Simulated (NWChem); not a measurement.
System: C₂H₄FNOSi; SMILES C(F)[SiH2]N=C=O

```xyz
10

O     -0.6913     3.0825    -0.0446
C     -0.1839     2.0320    -0.0065
N      0.3442     0.9581     0.0257
Si     1.0185    -0.6196     0.1399
C     -0.2173    -1.8956    -0.5149
F     -1.3395    -1.9300     0.2840
H      2.2553    -0.6817    -0.6920
H      1.3331    -0.9049     1.5666
H     -0.5142    -1.6573    -1.5523
H      0.2509    -2.8977    -0.5326
```
Atoms are numbered in this order, from 1.

Program: NWChem. Pople sets run with spherical d functions. Structure relaxed at the PBE0/def2-SVP level.

For level Hartree-Fock/3-21G:

```yaml
highest occupied level (eV): -11.42
orbital gap (eV): 15.68
```

**Question.** How do the values read with level Hartree-Fock/6-311++G** instead?

**Answer.** The highest occupied level (eV) is -11.93 and the orbital gap (eV) is 12.98.
